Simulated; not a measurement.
Worked example: self-consistent single point of a (100) slab of GeO2 (cut from a parent of space group no. 136; 12 atoms in the cell) in the unnamed code.

Method of the run: PBE (plane waves, PAW; the unnamed code).

The change in words: vacuum of 3 angstrom (first run: 14 Å). Reference geometry:
```xyz
12
Lattice="4.4220 0.0000 0.0000 0.0000 2.8743 0.0000 0.0000 0.0000 22.3488" Properties=species:S:1:pos:R:3 pbc="T T T"
Ge     0.0000     0.0000    10.0689
Ge     2.2110     1.4371     7.8579
O      1.3531     0.0000     7.0000
O      0.8579     1.4371     9.2110
O      3.5641     1.4371    10.9268
O      3.0689     0.0000     8.7158
Ge     0.0000     0.0000    14.4909
Ge     2.2110     1.4371    12.2799
O      1.3531     0.0000    11.4220
O      0.8579     1.4371    13.6330
O      3.5641     1.4371    15.3488
O      3.0689     0.0000    13.1378
```

Reference input (self-consistent single point, DFT, PBE, plane waves, default PAW files): basis.ecutwfc = 420 eV; kpoints.mp_grid.grid = 3 6 1; hamiltonian.xc = pbe; hamiltonian.pseudopotentials = {kind: paw} (the program's default PAW files); scf.occupations.method = fermi_dirac; scf.occupations.width = 0.05 eV. This run's input differs from it in these lines:

Input for the unnamed code:
```diff
@@ -5,16 +5,16 @@
     - [0.00000000, 2.87430000, 0.00000000]
-    - [0.00000000, 0.00000000, 22.34881400]
+    - [0.00000000, 0.00000000, 11.34880200]
   atoms:
-    - { symbol: Ge, position: [0.00000000, 0.00000000, 0.45053400] }
-    - { symbol: Ge, position: [0.50000000, 0.50000000, 0.35160200] }
-    - { symbol: O, position: [0.30600000, 0.00000000, 0.31321600] }
-    - { symbol: O, position: [0.19400000, 0.50000000, 0.41214800] }
-    - { symbol: O, position: [0.80600000, 0.50000000, 0.48892100] }
-    - { symbol: O, position: [0.69400000, 0.00000000, 0.38999000] }
-    - { symbol: Ge, position: [0.00000000, 0.00000000, 0.64839800] }
-    - { symbol: Ge, position: [0.50000000, 0.50000000, 0.54946600] }
-    - { symbol: O, position: [0.30600000, 0.00000000, 0.51107900] }
-    - { symbol: O, position: [0.19400000, 0.50000000, 0.61001000] }
-    - { symbol: O, position: [0.80600000, 0.50000000, 0.68678400] }
-    - { symbol: O, position: [0.69400000, 0.00000000, 0.58785200] }
+    - { symbol: Ge, position: [0.00000000, 0.00000000, 0.40258800] }
+    - { symbol: Ge, position: [0.50000000, 0.50000000, 0.20776500] }
+    - { symbol: O, position: [0.30600000, 0.00000000, 0.13217300] }
+    - { symbol: O, position: [0.19400000, 0.50000000, 0.32699600] }
+    - { symbol: O, position: [0.80600000, 0.50000000, 0.47818200] }
+    - { symbol: O, position: [0.69400000, 0.00000000, 0.28336100] }
+    - { symbol: Ge, position: [0.00000000, 0.00000000, 0.79223500] }
+    - { symbol: Ge, position: [0.50000000, 0.50000000, 0.59741200] }
+    - { symbol: O, position: [0.30600000, 0.00000000, 0.52181800] }
+    - { symbol: O, position: [0.19400000, 0.50000000, 0.71663900] }
+    - { symbol: O, position: [0.80600000, 0.50000000, 0.86782700] }
+    - { symbol: O, position: [0.69400000, 0.00000000, 0.67300400] }
 basis:
```

The program printed (abridged):

```
SCF iter   1: F=—  HF=-21716.541511 eV  |F-HF|=—  |Δ(HF+E_count)|=         —  Δρ=2.80e-3  dr2=1.46e-2  ethr=1.77e-3  ⟨swp⟩=6.5  Hψ=1935  notcnv=0  defer=18
all-band conjugate gradients solve this SCF's bands
preconditioner: auto → Resta (q_TF=auto, 2.584 Å⁻¹)
SCF iter   2: F=—  HF=-21716.541057 eV  |F-HF|=—  |Δ(HF+E_count)|=   4.54e-4  Δρ=1.65e-3  dr2=3.05e-3  ethr=1.40e-5  ⟨swp⟩=2.1  Hψ=870  notcnv=0  defer=30
   [... lines left out ...]
SCF iter   5: F=—  HF=-21716.541433 eV  |F-HF|=—  |Δ(HF+E_count)|=   2.32e-5  Δρ=1.03e-4  dr2=1.40e-5  ethr=6.98e-8  ⟨swp⟩=2.0  Hψ=660  notcnv=0  defer=30
SCF iter   6: F=—  HF=-21716.541441 eV  |F-HF|=—  |Δ(HF+E_count)|=   7.27e-6  Δρ=3.05e-5  dr2=1.56e-6  ethr=1.34e-8  ⟨swp⟩=2.1  Hψ=662  notcnv=0  defer=30
SCF iter   7: F=—  HF=-21716.541441 eV  |F-HF|=—  |Δ(HF+E_count)|=   6.35e-7  Δρ=1.55e-5  dr2=3.51e-7  ethr=1.50e-9  ⟨swp⟩=2.0  Hψ=840  notcnv=0  defer=30
SCF iter   8: F=-21716.541441 eV  HF=-21716.541441 eV  |F-HF|=1.63e-8  |Δ(HF+E_count)|=   1.27e-7  Δρ=5.13e-6  dr2=3.63e-8  ethr=9.62e-11  ⟨swp⟩=15.9  Hψ=2415  notcnv=0
SCF 1 converged in 8 iterations: F = -21716.541441 eV  dr2 = 3.63e-8
Free energy (F): -21716.541441 eV
Internal energy: -21716.541441 eV  (E = F + TS)
E sigma→0 (E₀):  -21716.541441 eV
Fermi energy:    7.077178 eV
--- Forces (eV/Å), atoms counted from 1 ---
  atom   1  Ge     0.41176344     0.00000000    -0.02080819
  atom   2  Ge    -3.14996219    -0.00000000    -0.49642011
  atom   3  O      1.65047799     0.00000000    -0.34183865
  atom   4  O     -0.02616384     0.00000000     0.20338192
  atom   5  O     -0.11478832    -0.00000000    -0.02511068
  atom   6  O      1.22865508    -0.00000000    -0.16929411
  atom   7  Ge    -3.14996219    -0.00000000     0.49642011
  atom   8  Ge     0.41176344     0.00000000     0.02080819
  atom   9  O     -0.11478832    -0.00000000     0.02511068
   [... lines left out ...]
  atom  12  O     -0.02616384     0.00000000    -0.20338192
--- Stress (GPa, compression-positive) ---
        5.457617       0.000000       0.000000
        0.000000      -1.535748       0.000000
        0.000000       0.000000       5.750934
  P = ⅓ Tr σ = 3.2243 GPa (32.243 kbar)
  The stress holds the Pulay correction. Without it, at fixed plane waves, as pw.x and ABINIT print it: P = 2.5360 GPa
```

The run converged in 8 iterations. Against the reference run the free energy falls by 5.3 meV/atom, the largest force goes from 3.237 to 3.189 eV/Å and the gap on the mesh goes from 1.882 to 1.788 eV.

The starting cell has typed, rounded lattice constants, without a prior relaxation at this level. The slab is cut from that crystal, and its faces are unrelaxed. Its lattice was rescaled by up to half a per cent. Spin polarisation is off, though cut faces can carry moments; a gap of a slab can lie between surface states. Forces in this geometry exceed 1 eV/Å.
